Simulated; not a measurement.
# Sn2Ge (model cell, started as cuprite): a soft mode frozen in, part 2 of 2

Wanted: the energy along a soft mode of Sn2Ge (model cell, started as cuprite) and the structure at the end.

DFT LDA, scalar-relativistic, plane waves, PAW.

So far, highest frequency on the path or at a solved wavevector (cm⁻¹): step 2 (the dispersion) 256. Also lowest frequency on the path (cm⁻¹): step 2 -103.

The structure was built from a prototype and need not be the compound's stable phase.

## 5. Energy along the mode, all amplitudes (two of the runs are shown above)

An imaginary frequency means negative curvature, so the energy should fall and then rise again as anharmonic terms take over.

Numbers from this step:

```yaml
depth_at_the_lowest_point_sampled: 157.6 meV/atom
largest_atomic_shift_at_that_point: 0.6 Å
```

The energy from the parent by largest atomic shift:

```
largest atomic shift (Å)  energy from the parent (meV/atom)
                   0.000                                  0
                   0.040                             -0.981
                   0.080                              -3.88
                   0.140                              -11.7
                   0.220                              -28.2
                   0.320                              -57.2
                   0.450                               -105
                   0.600                               -158
```

Displacement at unit largest shift by atom:

```
atom   x (Å)   y (Å)  z (Å)   size
 Ge1   0.000   0.000  0.000  0.000
 Ge2   0.000   0.000  0.000  0.000
 Ge3   0.000   0.000  0.000  0.000
 Ge4   0.000   0.000  0.000  0.000
 Sn5   0.201  -0.201  0.000  0.284
 Sn6  -0.201   0.201  0.000  0.284
 Sn7  -0.201   0.201  0.000  0.284
 Sn8   0.201  -0.201  0.000  0.284
 Sn9   0.707   0.707  0.000  1.000
Sn10  -0.707  -0.707  0.000  1.000
Sn11  -0.707  -0.707  0.000  1.000
Sn12   0.707   0.707  0.000  1.000
```

The lowest of the steps tried is the last one, at 0.6 Å, 158 meV/atom below the parent; the bottom of the well need not coincide with a step.

## 6. Relaxation from the frozen mode

Starting from the lowest point found, all atoms and the cell are let go, so that strain and other modes of the same symmetry can join in.

The input, input.yaml:

```yaml
crystal:
  lattice:
    - [5.87551948, 0.0, 0.0]
    - [0.0, 5.87551948, 0.0]
    - [0.0, 0.0, 11.75103896]
  atoms:
    - { symbol: Ge, position: [0.0, 0.0, 0.5] }
    - { symbol: Ge, position: [0.0, 0.0, 0.0] }
    - { symbol: Ge, position: [0.5, 0.5, 0.25] }
    - { symbol: Ge, position: [0.5, 0.5, 0.75] }
    - { symbol: Sn, position: [0.2705649063, 0.2294350937, 0.125] }
    - { symbol: Sn, position: [0.2294350937, 0.2705649063, 0.625] }
    - { symbol: Sn, position: [0.7294350937, 0.7705649063, 0.125] }
    - { symbol: Sn, position: [0.7705649063, 0.7294350937, 0.625] }
    - { symbol: Sn, position: [0.8222087758, 0.3222087758, 0.375] }
    - { symbol: Sn, position: [0.6777912242, 0.1777912242, 0.875] }
    - { symbol: Sn, position: [0.1777912242, 0.6777912242, 0.375] }
    - { symbol: Sn, position: [0.3222087758, 0.8222087758, 0.875] }
kpoints:
  mp_grid: { grid: [6, 6, 4] }
hamiltonian:
  xc: lda
scf:
  occupations: { method: methfessel_paxton, width: 0.2 }
output:
  forces: true
  stress: true
  eigenvalues: true
relax:
  adjacent_minimum: "off"
  f_tol: 0.002
  max_steps: 120
  cell: { stress_tol: 0.03 }
```

The run is started by

```bash
> dft run input.yaml --threads 8 --pin off --max-ram 14336MiB --backend cpu --events-out ev --progress --plain --runs-dir out
```

Numbers of over 12 decimals in the logs are rounded to 6 here.

Log:

```text
[...]
Crystal: 12 atoms, lattice volume = 405.666 Å³
Basis set: ecut = 420 eV, 7891 PW (Γ)
Bands: 101, of which v1, the nominal top of the filled ones, is band 84 counted from 1 (83 counted from 0)
Symmetry: 4 space group operations
[...]
k-points: 39 of 144 (time reversal used)
[...]
SCF iter   1: F=—  HF=-63891.509180 eV  |F-HF|=—  |Δ(HF+E_count)|=         —  Δρ=5.29e-3  dr2=7.73e-2  ethr=1.77e-3  ⟨swp⟩=6.7  Hψ=16714  notcnv=0
[...]
SCF iter   7: F=-63891.476841 eV  HF=-63891.476841 eV  |F-HF|=8.71e-8  |Δ(HF+E_count)|=   2.31e-9  S|Δr|=    0.00e0  Δρ=4.15e-6  dr2=9.71e-8  ethr=5.95e-11  ⟨swp⟩=11.5  Hψ=20179  notcnv=0
SCF 1 converged in 7 iterations: F = -63891.476841 eV  dr2 = 9.71e-8
[...]
relax step   1: F+E_penalty+E_count = -63891.47684050 eV  Δ(F+E_penalty+E_count) = +0.000e0 eV  max|allowed force component| = 5.372e-1 eV/Å  Δτ_max = 0.0000 Å  P = -0.584 GPa  Ω = 405.666 Å³  (7 SCF iters, dr2 threshold 1.00e-7 eV, accepted)
Crystal: 12 atoms, lattice volume = 394.907 Å³
Basis set: ecut = 420 eV, 7737 PW (Γ)
[...]
SCF iter   6: F=-63892.600350 eV  HF=-63892.600350 eV  |F-HF|=5.41e-7  |Δ(HF+E_count)|=   1.17e-5  S|Δr|=    0.00e0  Δρ=1.28e-5  dr2=8.35e-7  ethr=7.14e-10  ⟨swp⟩=7.4  Hψ=20548  notcnv=0
SCF 2 converged in 6 iterations: F = -63892.600350 eV  dr2 = 8.35e-7
[...]
relax step   2: F+E_penalty+E_count = -63892.60034983 eV  Δ(F+E_penalty+E_count) = -1.124e0 eV  max|allowed force component| = 9.464e-1 eV/Å  Δτ_max = 0.1958 Å  P = +0.267 GPa  Ω = 394.907 Å³  energy of the carried Pulay correction = +1.665e-3 eV  (6 SCF iters, dr2 threshold 1.20e-6 eV, accepted)
Crystal: 12 atoms, lattice volume = 389.433 Å³
Basis set: ecut = 420 eV, 7637 PW (Γ)
[...]
SCF iter   6: F=-63893.443302 eV  HF=-63893.443302 eV  |F-HF|=3.92e-7  |Δ(HF+E_count)|=   3.69e-6  S|Δr|=    0.00e0  Δρ=1.21e-5  dr2=7.15e-7  ethr=7.14e-10  ⟨swp⟩=8.5  Hψ=19232  notcnv=0
SCF 3 converged in 6 iterations: F = -63893.443302 eV  dr2 = 7.15e-7
[...]
relax step   3: F+E_penalty+E_count = -63893.44330170 eV  Δ(F+E_penalty+E_count) = -8.430e-1 eV  max|allowed force component| = 1.340e0 eV/Å  Δτ_max = 0.1953 Å  P = +1.095 GPa  Ω = 389.433 Å³  energy of the carried Pulay correction = +2.529e-3 eV  (6 SCF iters, dr2 threshold 1.20e-6 eV, accepted)
[... from here on, the SCF cycles and remarks between the steps are left out ...]
relax step   4: F+E_penalty+E_count = -63894.28447378 eV  Δ(F+E_penalty+E_count) = -8.412e-1 eV  max|allowed force component| = 1.027e0 eV/Å  Δτ_max = 0.2000 Å  P = +1.274 GPa  Ω = 390.413 Å³  energy of the carried Pulay correction = +2.374e-3 eV  (6 SCF iters, dr2 threshold 1.20e-6 eV, accepted)
relax step   5: F+E_penalty+E_count = -63894.69048697 eV  Δ(F+E_penalty+E_count) = -4.060e-1 eV  max|allowed force component| = 2.347e-1 eV/Å  Δτ_max = 0.1967 Å  P = +0.756 GPa  Ω = 398.026 Å³  energy of the carried Pulay correction = +1.178e-3 eV  (6 SCF iters, dr2 threshold 1.20e-6 eV, accepted)
relax step   6: F+E_penalty+E_count = -63894.83169882 eV  Δ(F+E_penalty+E_count) = -1.412e-1 eV  max|allowed force component| = 1.449e-1 eV/Å  Δτ_max = 0.1402 Å  P = -0.015 GPa  Ω = 405.694 Å³  energy of the carried Pulay correction = -4.307e-6 eV  (6 SCF iters, dr2 threshold 1.20e-6 eV, accepted)
relax step   7: F+E_penalty+E_count = -63894.81351468 eV  Δ(F+E_penalty+E_count) = +1.818e-2 eV  max|allowed force component| = 6.016e-2 eV/Å  Δτ_max = 0.0569 Å  P = +0.046 GPa  Ω = 404.953 Å³  energy of the carried Pulay correction = +1.089e-4 eV  (5 SCF iters, dr2 threshold 1.20e-6 eV, rejected (line search))
relax step   8: F+E_penalty+E_count = -63894.83965807 eV  Δ(F+E_penalty+E_count) = -7.959e-3 eV  max|allowed force component| = 4.470e-3 eV/Å  Δτ_max = 0.0212 Å  P = -0.011 GPa  Ω = 405.855 Å³  energy of the carried Pulay correction = -2.885e-5 eV  (9 SCF iters, accepted)
relax step   9: F+E_penalty+E_count = -63894.83976329 eV  Δ(F+E_penalty+E_count) = -1.052e-4 eV  max|allowed force component| = 7.738e-4 eV/Å  Δτ_max = 0.0025 Å  P = +0.001 GPa  Ω = 405.766 Å³  energy of the carried Pulay correction = -1.530e-5 eV  (6 SCF iters, dr2 threshold 1.25e-9 eV, accepted)
relax step  10: F+E_penalty+E_count = -63894.83979874 eV  Δ(F+E_penalty+E_count) = -3.544e-5 eV  max|allowed force component| = 1.283e-3 eV/Å  Δτ_max = 0.0027 Å  P = +0.002 GPa  Ω = 405.765 Å³  energy of the carried Pulay correction = -1.504e-5 eV  (6 SCF iters, accepted)
[...]
SCF iter   6: F=-63894.839949 eV  HF=-63894.839949 eV  |F-HF|=1.46e-11  |Δ(HF+E_count)|=  7.28e-12  S|Δr|=    0.00e0  Δρ=1.55e-8  dr2=1.21e-12  ethr=1.00e-12  ⟨swp⟩=4.5  Hψ=11597  notcnv=0
SCF 11 converged in 6 iterations: F = -63894.839949 eV  dr2 = 1.21e-12
relax step  11: F+E_penalty+E_count = -63894.83994908 eV  Δ(F+E_penalty+E_count) = -1.503e-4 eV  max|allowed force component| = 1.285e-3 eV/Å  Δτ_max = 0.0000 Å  P = +0.002 GPa  Ω = 405.765 Å³  stress off target by 3.74e-3 GPa  SCF on the basis re-selected at this cell (its energy is not comparable with the rows above)  (6 SCF iters)
basis re-selected at this cell: Δ(F+E_penalty+E_count) = -1.503e-4 eV, ΔP = +0.000 GPa vs the last step (what re-selecting the basis moved, of the pressure what is left beyond the Pulay correction that the steps carried, after the strain that the cell walked since its last selection, with what the two solves' SCF thresholds leave and, on support functions, any second-order correction that the steps lacked; it is no measure of the basis error at this ecutwfc). The dense FFT grid was sized anew with the basis: this SCF ran on 40×40×81 points, the steps before it on 40×40×80, so part of this shift can come from that change (see relax.cell in the input reference). [rest of the remark cut]
SCF converged after 6 iterations
[...]
Free energy (F): -63894.839949 eV
[...]
Internal energy: -63894.848449 eV  (E = F + TS)
E sigma→0 (E₀):  -63894.842074 eV
Entropy (-TS):   0.008500 eV (0.708 meV/atom)
Fermi energy:    6.349406 eV
[...]
--- Forces (eV/Å), atoms counted from 1 ---
  atom   1  Ge     0.00000000     0.00000000    -0.00019054
  atom   2  Ge    -0.00000000    -0.00000000    -0.00019054
  atom   3  Ge    -0.00000000    -0.00000000    -0.00128462
  atom   4  Ge     0.00000000     0.00000000    -0.00128462
  atom   5  Sn    -0.00010712     0.00091194     0.00041794
  atom   6  Sn     0.00091194    -0.00010712     0.00041794
  atom   7  Sn     0.00010712    -0.00091194     0.00041794
  atom   8  Sn    -0.00091194     0.00010712     0.00041794
  atom   9  Sn    -0.00056594    -0.00065701     0.00031964
  atom  10  Sn     0.00065701     0.00056594     0.00031964
  atom  11  Sn     0.00056594     0.00065701     0.00031964
  atom  12  Sn    -0.00065701    -0.00056594     0.00031964
  max |Σ_I F_I| component: 1.02e-8 eV/Å
--- Stress (GPa, compression-positive) ---
        0.001871      -0.000645       0.000000
       -0.000645       0.001871      -0.000000
        0.000000      -0.000000       0.003741
  P = ⅓ Tr σ = 0.0025 GPa (0.025 kbar)
--- Band table (eV; the first three rows and the last of 39) ---
  k-point 0: bands = [... 80 lower, 5.1405, 5.5400, 5.5404, 5.5782, 5.8077, 6.7536, 7.3422, 7.3426, ... 13 higher]
  k-point 1: bands = [... 80 lower, 5.2219, 5.5696, 5.6169, 5.6171, 6.1208, 6.9487, 7.4381, 7.4386, ... 13 higher]
  k-point 2: bands = [... 80 lower, 5.4112, 5.4112, 5.6823, 5.6823, 6.7440, 6.7440, 7.6074, 7.6074, ... 13 higher]
  k-point 38: bands = [... 80 lower, 5.7793, 5.7793, 6.2411, 6.2411, 6.6001, 6.6001, 8.3433, 8.3433, ... 13 higher]
--- Relaxed structure (10 steps of the walk, 9 accepted, 1 SCFs on fresh bases) ---
  F+E_penalty+E_count = -63894.83994908 eV   max|allowed force component| = 1.285e-3 eV/Å   (the final SCF, on the basis selected at the relaxed cell)
  cell:  # Å, volume = 405.7647 Å³
    - [5.802695, 0.00049407, 0]
    - [0.00049407, 5.802695, 0]
    - [0, 0, 12.050769]
  atoms:
    - { symbol: Ge, position: [-7.811716414997415e-19, -7.657942469820271e-19, 0.500019] }
    - { symbol: Ge, position: [-7.811716414997404e-19, -7.65794246982031e-19, 1.919770522466804e-5] }
    - { symbol: Ge, position: [0.5, 0.5, 0.249999] }
    - { symbol: Ge, position: [0.5, 0.5, 0.749999] }
    - { symbol: Sn, position: [0.363303, 0.205186, 0.099981] }
    - { symbol: Sn, position: [0.205186, 0.363303, 0.599981] }
    - { symbol: Sn, position: [0.636697, 0.794814, 0.099981] }
    - { symbol: Sn, position: [0.794814, 0.636697, 0.599981] }
    - { symbol: Sn, position: [0.794848, 0.363339, 0.400010] }
    - { symbol: Sn, position: [0.636661, 0.205152, 0.900010] }
    - { symbol: Sn, position: [0.205152, 0.636661, 0.400010] }
    - { symbol: Sn, position: [0.363339, 0.794848, 0.900010] }
```

Run time: 4.8 min. Hardware: 8 threads of Arm Neoverse V2, shared host; peak memory 2.5 GiB.

The steps of the relaxation:

```
step  energy less that of the first step (eV)  largest force component (eV/Å)  pressure (GPa)  volume (Å³)
   1                                   0.0000                          0.5372           -0.58       405.67
   2                                  -1.1235                          0.9464            0.27       394.91
   3                                  -1.9665                          1.3404            1.09       389.43
   4                                  -2.8076                          1.0266            1.27       390.41
   5                                  -3.2136                          0.2347            0.76       398.03
   6                                  -3.3549                          0.1449           -0.01       405.69
   7                                  -3.3367                          0.0602            0.05       404.95
   8                                  -3.3628                          0.0045           -0.01       405.86
   9                                  -3.3629                          0.0008            0.00       405.77
  10                                  -3.3630                          0.0013            0.00       405.76
 11*                                  -3.3631                          0.0013            0.00       405.76
```

Relaxation steps marked * repeat the geometry before them on a plane-wave basis chosen anew for their cell, so energy and pressure can jump there. Relaxation step 7 was tried and not accepted.

The run keeps the 4 symmetry operations that it works with, so distortions that break them were not tested.

```
     cell as run  before   after  change
           a (Å)   5.876   5.803  -1.2 %
           b (Å)   5.876   5.803  -1.2 %
           c (Å)  11.751  12.051  +2.6 %
volume (Å³/atom)   33.81   33.81  +0.0 %
```

The atoms that moved most (Å, as changes of fractional coordinates times the final cell):

```
atom      dx      dy      dz  length
 Sn7  -0.538   0.141  -0.301   0.633
 Sn5   0.538  -0.141  -0.301   0.633
 Sn6  -0.141   0.538  -0.301   0.633
 Sn8   0.141  -0.538  -0.301   0.633
Sn12   0.239  -0.159   0.301   0.416
Sn10  -0.239   0.159   0.301   0.416
 Sn9  -0.159   0.239   0.301   0.416
Sn11   0.159  -0.239   0.301   0.416
```

Final coordinates:

```xyz
12
Lattice="5.8027 0.0005 0.0000 0.0005 5.8027 0.0000 0.0000 0.0000 12.0508" Properties=species:S:1:pos:R:3 pbc="T T T"
Ge    0.0000    0.0000    6.0256
Ge    0.0000    0.0000    0.0002
Ge    2.9016    2.9016    3.0127
Ge    2.9016    2.9016    9.0381
Sn    2.1082    1.1908    1.2049
Sn    1.1908    2.1082    7.2302
Sn    3.6950    4.6124    1.2049
Sn    4.6124    3.6950    7.2302
Sn    4.6124    2.1087    4.8204
Sn    3.6944    1.1908   10.8458
Sn    1.1908    3.6944    4.8204
Sn    2.1087    4.6124   10.8458
```

Numbers from this step:

* pressure: 0.002494 GPa

The distorted start has space group Ccc2; the relaxation ends in P-42c.

## 7. The phases reached

The phases reached along the modes that were followed are set side by side.

Energies are those of the first relaxation, on the mesh of the frozen mode; space group, volume and gap are those of the last relaxation. Phases, by row:

```
                   mode frozen in  space group  energy from parent (meV/atom)  volume (Å³/atom)  gap on mesh (eV)  lowest zone-centre optical mode (cm⁻¹)  largest shift (Å)
                           parent        Pn-3m                              0             33.81                 0                                       –                  –
q = (-0.5, -0.5, -0.5), 103i cm⁻¹     I4_1/amd                         -559.1             27.99                 0                                       –              0.756
q = (-0.5, -0.5, -0.5), 103i cm⁻¹         R-3m                         -505.7             29.37                 0                                       –              1.202
q = (-0.5, -0.5, -0.5), 103i cm⁻¹         Ibam                         -619.2              28.7                 0                                       –              1.678
       q = (0, 0, -0.5), 90i cm⁻¹        P-42c                         -438.2             33.81                 0                                       –              0.769
       q = (0, 0, -0.5), 90i cm⁻¹         Fmmm                         -580.2             26.17                 0                                     -53              1.158
       q = (0, 0, -0.5), 90i cm⁻¹        P-42c                         -438.2             33.81                 0                                       –              0.769
```

## 8. What came out

```json
{
  "unstable mode of the parent": "q = (0, 0, -0.5), 90i cm⁻¹",
  "depth at the lowest point sampled": "158 meV/atom",
  "largest atomic shift at that point": "0.6 Å",
  "space group reached (within 0.01 Å)": "P-42c",
  "energy gained over the parent (first relaxation, on the mesh of the frozen mode)": "438 meV/atom",
  "volume per atom, phase reached": "33.8 Å³"
}
```

What this shows: Along this mode the structure falls into P-42c, 438 meV/atom below the parent. At the parent's cell the well is 157.6 meV/atom deep on the steps tried, with its lowest point at a shift of 0.6 Å. That is the last step tried, so the steps alone don't bracket the bottom of the well. Relaxing atoms and cell changes the gain by +280.59 meV/atom against the lowest step (energies at zero smearing). Most of the total comes from this relaxation. The modes of the phase reached were not computed on this path. Of the 6 patterns followed to their end from this parent, this one ends 181 meV/atom above the lowest, Ibam. Each path keeps the symmetry of its pattern, so a lower phase may lie along a pattern not tried. With no gap, or one that is small against the smearing, the frequencies hang on the k mesh and the smearing, most of all near Kohn anomalies. Spin-orbit coupling is left out, which can matter for the heavy elements here. The starting cell was built on a prototype and not taken from a measurement, so the phase need not exist.

[Logs are printed without paths, hosts, clocks, repeated set-up lines and the standing remarks that a program may print on its own settings, such as how far it seeks lower states.]

[Hosts, paths, dates, database ids (printed as entryN), source tags and the programs' standing remarks are cut or masked in the printed files.]
